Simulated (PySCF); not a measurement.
# C2HO2, SMILES `O=[C]C=O` (O–C–C–O torsion 0°) (charge 0, multiplicity 2)

Computed with PBE-D3(BJ)/def2-TZVP run with PySCF.

```yaml
highest_occupied_spin_orbital: -5.24 eV
dipole_moment: 2.44 D
total_energy: -227.0404 Ha
cost: very roughly 2.9 core-minutes
```

```xyz
5

O      1.9451    -0.3594    -0.0210
C      0.8218    -0.0522    -0.0072
C     -0.5619     0.1384     0.0066
O     -1.2704    -0.9056    -0.0050
H     -0.9346     1.1788     0.0267
```
Charge 0, spin multiplicity 2.
